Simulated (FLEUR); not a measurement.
# MnZn: cost and accuracy of the functional, part 3 of 4

How far do the magnetic results of MnZn hang on the functional?

FLEUR MaX-R8.1; several functionals; all-electron FLAPW, Dirac cores, scalar-relativistic bands.

So far, largest spin moment in the muffin-tin sphere (μB): step 2 (rung 1 (LDA (VWN)), start ferro +, LDA LAPW, FLEUR) 3.10; step 5 (rung 2 (PBE), start antiferro q=(0,1/2,1/2) +-, PBE LAPW, FLEUR) 3.42; step 6 (rung 3 (PBEsol), start ferro +, PBEsol LAPW, FLEUR) 3.21; step 7 (rung 3 (PBEsol), start antiferro q=(0,1/2,1/2) +-, PBEsol LAPW, FLEUR) 3.40; step 8 (rung 4 (revPBE), start ferro +, revPBE LAPW, FLEUR) 3.29.

### 9. Set 4 (revPBE), start antiferro q=(0,1/2,1/2) +-

Level of this step: revPBE; all-electron FLAPW, Dirac cores, scalar-relativistic bands (FLEUR).

The k list default-1 (kpts.xml, not shown) is a Γ-centred 10×5×10 mesh.

File inp.xml:

```
<?xml version="1.0" encoding="UTF-8" standalone="no"?>
<fleurInput fleurInputVersion="0.39">
   <comment>
      MnZn
   </comment>
   <calculationSetup>
      <cutoffs Kmax="3.6" Gmax="10.8" GmaxXC="10.8" numbands="0"/>
      <scfLoop itmax="90" minDistance="0.00002" maxIterBroyd="15" imix="Anderson" alpha="0.05" precondParam="0.0" spinf="2.0" sdNocoIR="T"/>
      <coreElectrons ctail="T" frcor="F" kcrel="0" coretail_lmax="0"/>
      <xcFunctional name="rpbe" relativisticCorrections="F"/>
      <magnetism jspins="2"/>
      <soc l_soc="F" theta="0.0" phi="0.0" spav="F"/>
      <expertModes spex="0" secvar="F"/>
      <geometryOptimization l_f="F" forcealpha="1.0" forcemix="BFGS" epsdisp="0.00001" epsforce="0.00001"/>
      <ldaU l_linMix="F" mixParam="0.05" spinf="1.0"/>
   </calculationSetup>
   <cell>
      <bzIntegration valenceElectrons="54.0" mode="hist" fermiSmearingEnergy="0.00183747">
         <kPointListSelection listName="default-1"/>
         <xi:include xmlns:xi="http://www.w3.org/2001/XInclude" href="kpts.xml"> </xi:include>
      </bzIntegration>
      <xi:include xmlns:xi="http://www.w3.org/2001/XInclude" href="sym.xml"> </xi:include>
      <bulkLattice scale="1.0">
         <bravaisMatrix>
            <row-1>    5.8014592025219995     0.0000000000000000     0.0000000000000000</row-1>
            <row-2>    0.0000000000000000    11.6029184050439991     0.0000000000000000</row-2>
            <row-3>    0.0000000000000000     5.8014592025219995     5.8014592025219995</row-3>
         </bravaisMatrix>
      </bulkLattice>
   </cell>
   <atomSpecies>
      <species name="Manganese 3.500" element="Mn" atomicNumber="25">
         <mtSphere radius="2.45" gridPoints="811" logIncrement="0.015"/>
         <atomicCutoffs lmax="10" lnonsphr="8"/>
         <electronConfig flipSpins="F">
            <coreConfig>(1s1/2) (2s1/2) (2p1/2) (2p3/2)</coreConfig>
            <valenceConfig>(3s1/2) (3p1/2) (3p3/2) (4s1/2) (3d3/2) (3d5/2)</valenceConfig>
            <stateOccupation state="(3d3/2)" spinUp="1.25" spinDown="0.75"/>
            <stateOccupation state="(3d5/2)" spinUp="3.0" spinDown="0.0"/>
         </electronConfig>
         <energyParameters s="4" p="4" d="3" f="4"/>
         <lo type="SCLO" l="0" n="3" eDeriv="0"/>
         <lo type="SCLO" l="1" n="3" eDeriv="0"/>
      </species>
      <species name="Manganese -3.500" element="Mn" atomicNumber="25">
         <mtSphere radius="2.45" gridPoints="811" logIncrement="0.015"/>
         <atomicCutoffs lmax="10" lnonsphr="8"/>
         <electronConfig flipSpins="F">
            <coreConfig>(1s1/2) (2s1/2) (2p1/2) (2p3/2)</coreConfig>
            <valenceConfig>(3s1/2) (3p1/2) (3p3/2) (4s1/2) (3d3/2) (3d5/2)</valenceConfig>
            <stateOccupation state="(3d3/2)" spinUp="0.75" spinDown="1.25"/>
            <stateOccupation state="(3d5/2)" spinUp="0.0" spinDown="3.0"/>
         </electronConfig>
         <energyParameters s="4" p="4" d="3" f="4"/>
         <lo type="SCLO" l="0" n="3" eDeriv="0"/>
         <lo type="SCLO" l="1" n="3" eDeriv="0"/>
      </species>
      <species name="Zinc (Zn)" element="Zn" atomicNumber="30">
         <mtSphere radius="2.45" gridPoints="811" logIncrement="0.015"/>
         <atomicCutoffs lmax="10" lnonsphr="8"/>
         <electronConfig flipSpins="F">
            <coreConfig>(1s1/2) (2s1/2) (2p1/2) (2p3/2) (3s1/2) (3p1/2) (3p3/2)</coreConfig>
            <valenceConfig>(4s1/2) (3d3/2) (3d5/2)</valenceConfig>
         </electronConfig>
         <energyParameters s="4" p="4" d="3" f="4"/>
      </species>
   </atomSpecies>
   <atomGroups>
      <atomGroup species="Manganese 3.500">
         <relPos label="                   1">.0000000000 .0000000000 .0000000000</relPos>
         <force calculate="T" relaxXYZ="TTT"/>
      </atomGroup>
      <atomGroup species="Manganese -3.500">
         <relPos label="                   2">.0000000000 1.000/2.000 .0000000000</relPos>
         <force calculate="T" relaxXYZ="TTT"/>
      </atomGroup>
      <atomGroup species="Zinc (Zn)">
         <relPos label="                   3">1.000/2.000 .0000000000 1.000/2.000</relPos>
         <relPos label="                   4">1.000/2.000 1.000/2.000 1.000/2.000</relPos>
         <force calculate="T" relaxXYZ="TTT"/>
      </atomGroup>
   </atomGroups>
   <output dos="F" band="F" slice="F">
      <bandDOS minEnergy="-.5*Htr" maxEnergy="0.5*Htr" sigma="0.015" storeEVData="T"/>
      <plotting iplot="0" polar="F">
         <plot TwoD="T" vec1="  1.0  0.0  0.0" vec2="  0.0  1.0  0.0" vec3="  0.0  0.0  1.0" zero="  0.0  0.0  0.0" file="plot"/>
      </plotting>
      <moessbauerParams electricFieldGradient="F" isomerShift="F" coreHyperfine="F" valenceHyperfine="F"/>
   </output>
</fleurInput>
```

File crystal.txt:

```
MnZn
&input film=F cartesian=F /
3.07000000000  0.00000000000  0.00000000000
0.00000000000  6.14000000000  0.00000000000
0.00000000000  3.07000000000  3.07000000000
1.8897261246
1.0 1.0 1.0

4
25 0.00000000000  0.00000000000  0.00000000000 : 3.500
25 0.00000000000  0.50000000000  0.00000000000 : -3.500
30 0.50000000000  0.00000000000  0.50000000000
30 0.50000000000  0.50000000000  0.50000000000

&kpt div1=10 div2=5 div3=10 gamma=T /
```

On the command line:

```
$ OMP_NUM_THREADS=1 inpgen -f crystal.txt > inpgen.log  # inp.xml is then edited as shown
$ OMP_NUM_THREADS=1 mpirun -n 4 fleur_MPI > fleur.log
```

What it wrote:

```text
[banner, memory and clock lines left out]
Welcome to FLEUR        (www.flapw.de)
      MaX-Release 8.1          (www.max-centre.eu)

 ========== k-point set info ==========
 Selected k-point list: default-1
 k-point list type: mesh
 10 x 5 x 10
 Number of k points: 108

 [... set-up left out ...]
 Iteration:     1   Distance:      15.34565193 me/bohr^3
 Iteration:     2   Distance:      11.07071382 me/bohr^3
 Iteration:     3   Distance:       5.24040687 me/bohr^3
 Iteration:     4   Distance:       4.71321950 me/bohr^3
 Iteration:     5   Distance:       3.22630636 me/bohr^3
[...]
<sumOfEigenvalues value="    -3400.6721145625">
               <coreElectrons value="-3376.0681597398"/>
               <valenceElectrons value="-24.6039548227"/>
            </sumOfEigenvalues>
         [... left out ...]
            <freeEnergy value="-5910.0673809660"/>
            <extrapolationTo0K value="-5910.0668101286"/>
         </totalEnergy>
         <densityConvergence units="me/bohr^3">
            <chargeDensity spin="1" distance="0.0000086004"/>
            <chargeDensity spin="2" distance="0.0000086277"/>
            <overallChargeDensity distance="0.0000096086"/>
            <spinDensity distance="0.0000142997"/>
         </densityConvergence>
      </iteration>
```

Run time: 65 s. Hardware: 4 MPI ranks of Intel Xeon 6975P-C (Granite Rapids), shared host; peak memory 0.43 GiB.

This step gave:

```
free energy                                                       : -160821.1262 eV
program's band gap on this mesh (in a metal only a level spacing) : 3.74e-7 eV
magnetization                                                     : 0 μB
final state                                                       : antiferromagnetic
largest moment                                                    : 3.473 μB
```

This start lies +162.3 meV a seeded atom from the first, a change of -7.1 meV since set 3; its largest moment is 3.47 μB.

### 10. Set 5 (Wu-Cohen GGA), start ferro +

The k list default-1 (kpts.xml, not shown) is a Γ-centred 10×10×10 mesh.

inp.xml: that of step 9 with these lines changed.

```diff
@@ -9,3 +9,3 @@
       <coreElectrons ctail="T" frcor="F" kcrel="0" coretail_lmax="0"/>
-      <xcFunctional name="rpbe" relativisticCorrections="F"/>
+      <xcFunctional name="wc" relativisticCorrections="F"/>
       <magnetism jspins="2"/>
@@ -17,3 +17,3 @@
    <cell>
-      <bzIntegration valenceElectrons="54.0" mode="hist" fermiSmearingEnergy="0.00183747">
+      <bzIntegration valenceElectrons="27.0" mode="hist" fermiSmearingEnergy="0.00183747">
          <kPointListSelection listName="default-1"/>
@@ -25,4 +25,4 @@
             <row-1>    5.8014592025219995     0.0000000000000000     0.0000000000000000</row-1>
-            <row-2>    0.0000000000000000    11.6029184050439991     0.0000000000000000</row-2>
-            <row-3>    0.0000000000000000     5.8014592025219995     5.8014592025219995</row-3>
+            <row-2>    0.0000000000000000     5.8014592025219995     0.0000000000000000</row-2>
+            <row-3>    0.0000000000000000     0.0000000000000000     5.8014592025219995</row-3>
          </bravaisMatrix>
@@ -39,15 +39,2 @@
             <stateOccupation state="(3d5/2)" spinUp="3.0" spinDown="0.0"/>
-         </electronConfig>
-         <energyParameters s="4" p="4" d="3" f="4"/>
-         <lo type="SCLO" l="0" n="3" eDeriv="0"/>
-         <lo type="SCLO" l="1" n="3" eDeriv="0"/>
-      </species>
-      <species name="Manganese -3.500" element="Mn" atomicNumber="25">
-         <mtSphere radius="2.45" gridPoints="811" logIncrement="0.015"/>
-         <atomicCutoffs lmax="10" lnonsphr="8"/>
-         <electronConfig flipSpins="F">
-            <coreConfig>(1s1/2) (2s1/2) (2p1/2) (2p3/2)</coreConfig>
-            <valenceConfig>(3s1/2) (3p1/2) (3p3/2) (4s1/2) (3d3/2) (3d5/2)</valenceConfig>
-            <stateOccupation state="(3d3/2)" spinUp="0.75" spinDown="1.25"/>
-            <stateOccupation state="(3d5/2)" spinUp="0.0" spinDown="3.0"/>
          </electronConfig>
@@ -72,9 +59,4 @@
       </atomGroup>
-      <atomGroup species="Manganese -3.500">
-         <relPos label="                   2">.0000000000 1.000/2.000 .0000000000</relPos>
-         <force calculate="T" relaxXYZ="TTT"/>
-      </atomGroup>
       <atomGroup species="Zinc (Zn)">
-         <relPos label="                   3">1.000/2.000 .0000000000 1.000/2.000</relPos>
-         <relPos label="                   4">1.000/2.000 1.000/2.000 1.000/2.000</relPos>
+         <relPos label="                   2">1.000/2.000 1.000/2.000 1.000/2.000</relPos>
          <force calculate="T" relaxXYZ="TTT"/>
```

File crystal.txt:

```
MnZn
&input film=F cartesian=F /
3.07000000000  0.00000000000  0.00000000000
0.00000000000  3.07000000000  0.00000000000
0.00000000000  0.00000000000  3.07000000000
1.8897261246
1.0 1.0 1.0

2
25 0.00000000000  0.00000000000  0.00000000000 : 3.500
30 0.50000000000  0.50000000000  0.50000000000

&kpt div1=10 div2=10 div3=10 gamma=T /
```

What it wrote:

```text
[banner, memory and clock lines left out]
Welcome to FLEUR        (www.flapw.de)
      MaX-Release 8.1          (www.max-centre.eu)

 ========== k-point set info ==========
 Selected k-point list: default-1
 k-point list type: mesh
 10 x 10 x 10
 Number of k points: 56

 [... set-up left out ...]
 Iteration:     1   Distance:      16.21987090 me/bohr^3
 Iteration:     2   Distance:      11.47205061 me/bohr^3
 Iteration:     3   Distance:       5.07901908 me/bohr^3
 Iteration:     4   Distance:       4.30575924 me/bohr^3
 Iteration:     5   Distance:       2.61598747 me/bohr^3
[...]
<sumOfEigenvalues value="    -1700.2527093548">
               <coreElectrons value="-1687.7692854678"/>
               <valenceElectrons value="-12.4834238870"/>
            </sumOfEigenvalues>
         [... left out ...]
            <freeEnergy value="-2953.9482457588"/>
            <extrapolationTo0K value="-2953.9480786375"/>
         </totalEnergy>
         <densityConvergence units="me/bohr^3">
            <chargeDensity spin="1" distance="0.0000053266"/>
            <chargeDensity spin="2" distance="0.0000112388"/>
            <overallChargeDensity distance="0.0000082330"/>
            <spinDensity distance="0.0000155429"/>
         </densityConvergence>
      </iteration>
```

Wall time 13 s (4 MPI ranks); peak memory 0.26 GiB.

Numbers from this step:

```
free energy                                                       : -80381.0267 eV
program's band gap on this mesh (in a metal only a level spacing) : 0.03122 eV
magnetization                                                     : 3.107 μB
final state                                                       : ferromagnetic, with opposed induced moments
largest moment                                                    : 3.195 μB
```

The largest moment moves by -0.10 μB from set 4, at 1.0 times its CPU time.

### 11. Set 5 (Wu-Cohen GGA), start antiferro q=(0,1/2,1/2) +-

The k list default-1 (kpts.xml, not shown) is a Γ-centred 10×5×10 mesh.

inp.xml: that of step 10 with these lines changed.

```diff
@@ -17,3 +17,3 @@
    <cell>
-      <bzIntegration valenceElectrons="27.0" mode="hist" fermiSmearingEnergy="0.00183747">
+      <bzIntegration valenceElectrons="54.0" mode="hist" fermiSmearingEnergy="0.00183747">
          <kPointListSelection listName="default-1"/>
@@ -25,4 +25,4 @@
             <row-1>    5.8014592025219995     0.0000000000000000     0.0000000000000000</row-1>
-            <row-2>    0.0000000000000000     5.8014592025219995     0.0000000000000000</row-2>
-            <row-3>    0.0000000000000000     0.0000000000000000     5.8014592025219995</row-3>
+            <row-2>    0.0000000000000000    11.6029184050439991     0.0000000000000000</row-2>
+            <row-3>    0.0000000000000000     5.8014592025219995     5.8014592025219995</row-3>
          </bravaisMatrix>
@@ -39,2 +39,15 @@
             <stateOccupation state="(3d5/2)" spinUp="3.0" spinDown="0.0"/>
+         </electronConfig>
+         <energyParameters s="4" p="4" d="3" f="4"/>
+         <lo type="SCLO" l="0" n="3" eDeriv="0"/>
+         <lo type="SCLO" l="1" n="3" eDeriv="0"/>
+      </species>
+      <species name="Manganese -3.500" element="Mn" atomicNumber="25">
+         <mtSphere radius="2.45" gridPoints="811" logIncrement="0.015"/>
+         <atomicCutoffs lmax="10" lnonsphr="8"/>
+         <electronConfig flipSpins="F">
+            <coreConfig>(1s1/2) (2s1/2) (2p1/2) (2p3/2)</coreConfig>
+            <valenceConfig>(3s1/2) (3p1/2) (3p3/2) (4s1/2) (3d3/2) (3d5/2)</valenceConfig>
+            <stateOccupation state="(3d3/2)" spinUp="0.75" spinDown="1.25"/>
+            <stateOccupation state="(3d5/2)" spinUp="0.0" spinDown="3.0"/>
          </electronConfig>
@@ -59,4 +72,9 @@
       </atomGroup>
+      <atomGroup species="Manganese -3.500">
+         <relPos label="                   2">.0000000000 1.000/2.000 .0000000000</relPos>
+         <force calculate="T" relaxXYZ="TTT"/>
+      </atomGroup>
       <atomGroup species="Zinc (Zn)">
-         <relPos label="                   2">1.000/2.000 1.000/2.000 1.000/2.000</relPos>
+         <relPos label="                   3">1.000/2.000 .0000000000 1.000/2.000</relPos>
+         <relPos label="                   4">1.000/2.000 1.000/2.000 1.000/2.000</relPos>
          <force calculate="T" relaxXYZ="TTT"/>
```

File crystal.txt:

```
MnZn
&input film=F cartesian=F /
3.07000000000  0.00000000000  0.00000000000
0.00000000000  6.14000000000  0.00000000000
0.00000000000  3.07000000000  3.07000000000
1.8897261246
1.0 1.0 1.0

4
25 0.00000000000  0.00000000000  0.00000000000 : 3.500
25 0.00000000000  0.50000000000  0.00000000000 : -3.500
30 0.50000000000  0.00000000000  0.50000000000
30 0.50000000000  0.50000000000  0.50000000000

&kpt div1=10 div2=5 div3=10 gamma=T /
```

What it wrote:

```text
[banner, memory and clock lines left out]
Welcome to FLEUR        (www.flapw.de)
      MaX-Release 8.1          (www.max-centre.eu)

 ========== k-point set info ==========
 Selected k-point list: default-1
 k-point list type: mesh
 10 x 5 x 10
 Number of k points: 108

 [... set-up left out ...]
 Iteration:     1   Distance:      15.93215401 me/bohr^3
 Iteration:     2   Distance:      11.39119175 me/bohr^3
 Iteration:     3   Distance:       5.24099043 me/bohr^3
 Iteration:     4   Distance:       4.53276544 me/bohr^3
 Iteration:     5   Distance:       2.80191059 me/bohr^3
[...]
<sumOfEigenvalues value="    -3400.5187461933">
               <coreElectrons value="-3375.5145754375"/>
               <valenceElectrons value="-25.0041707559"/>
            </sumOfEigenvalues>
         [... left out ...]
            <freeEnergy value="-5907.8840391026"/>
            <extrapolationTo0K value="-5907.8834400886"/>
         </totalEnergy>
         <densityConvergence units="me/bohr^3">
            <chargeDensity spin="1" distance="0.0000034150"/>
            <chargeDensity spin="2" distance="0.0000034222"/>
            <overallChargeDensity distance="0.0000045117"/>
            <spinDensity distance="0.0000051373"/>
         </densityConvergence>
      </iteration>
```

The job ended after 70 s (4 MPI ranks; peak memory 0.38 GiB; 4.6 min of CPU time).

Numbers from this step:

```
free energy                                                       : -160761.7145 eV
program's band gap on this mesh (in a metal only a level spacing) : 0.02059 eV
magnetization                                                     : 0 μB
final state                                                       : antiferromagnetic
largest moment                                                    : 3.386 μB
```

This start lies +169.4 meV a seeded atom from the first, a change of +7.2 meV since set 4; its largest moment is 3.39 μB.

[end of part 3 of 4]

[Logs and program files are shortened in this print: banners, set-up blocks, solver, clock and traceback lines can be left out without a mark of their own.]

[Logs are printed without paths, hosts, clocks, repeated set-up lines and the standing remarks that a program may print on its own settings, such as how far it seeks lower states.]

[Hosts, paths, dates, database ids (printed as entryN), source tags and the programs' standing remarks are cut or masked in the printed files.]

[Where a cell is said to come from a database of computed structures, the database is the Materials Project.]
